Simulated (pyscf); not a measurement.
Thermochemistry of product channels of `[SiH3][O][AsH2]` + `[OH2]` on the singlet surface, in kJ/mol, from ωB97M-D3(BJ)/def2-TZVP energies (ideal gas, 1 atm, RRHO with modes under 100 cm⁻¹ raised to 100, one conformer, R ln 2 for rigid chiral ones). Optimised with ωB97X-D3(BJ)/def2-SVP in PySCF.

```
products                            ΔE  ΔH(298 K)  ΔG(298 K)  ΔG(900 K)
--------------------------------  ----  ---------  ---------  ---------
`[OH][AsH][O][SiH3]` + `[H][H]`   +2.5       -8.2       +3.5      +21.6
`[OH][SiH2][O][AsH2]` + `[H][H]`     …      -97.1      -88.1          …
```

Task: Some entries are withheld; supply them.

Result: 
- `[OH][SiH2][O][AsH2]` + `[H][H]`, ΔE: -86.6
- `[OH][SiH2][O][AsH2]` + `[H][H]`, ΔG(900 K): -75.7

These are energies of the channels, which say nothing of barriers. H₃Si–O–AsH₂ lies 44.7 kJ/mol over its isomer HO–SiH₂–AsH₂, and others may lie lower still (electronic energy, ωB97M-D3(BJ)). Elements up to Kr have no core potential and no relativistic terms here.
